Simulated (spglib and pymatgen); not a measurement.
LiMn9Se10: triclinic, a = 6.6541 Å, b = 7.6833 Å, c = 8.5893 Å, α = 102.90°, β = 97.42°, γ = 106.73°.

Problem. Compute d for (-1 2 3) and (103) and their interplanar angle.

Solution. d(-1 2 3) = 2.031 Å, d(103) = 2.330 Å, angle between normals 44.1°; both lie in the zone [3 3 -1].

Problem. Compute d for (012) and (2 1 -1) and their interplanar angle.

Solution. d(012) = 3.186 Å, d(2 1 -1) = 2.656 Å, angle between normals 77.3°; both lie in the zone [-3 4 -2].

Problem. Give the spacings of the planes (-1 3 -2) and (3 -1 -2) and the angle between them.

Solution. d(-1 3 -2) = 2.357 Å, d(3 -1 -2) = 2.055 Å, angle between normals 100.7°; both lie in the zone [-1 -1 -1].

Structure: Materials Project mp-676780, relaxed with DFT. Worked out with spglib and pymatgen to 0.01 Å.
